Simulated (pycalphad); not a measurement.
All values are pycalphad results on the COST 507 light-alloy database (1999) (1 atm), not direct measurements. No gas phase is included, though pure Zn would boil below 1057 °C. The data set is of 1999 and partly superseded. Amounts are mole fractions of atoms.

Give the equilibrium state of Cu-6.88Zn (at.%) at 1057 °C.

liquid, fraction 0.692, with 7.5 Zn at.%; fcc, fraction 0.308, with 5.6 Zn at.%.
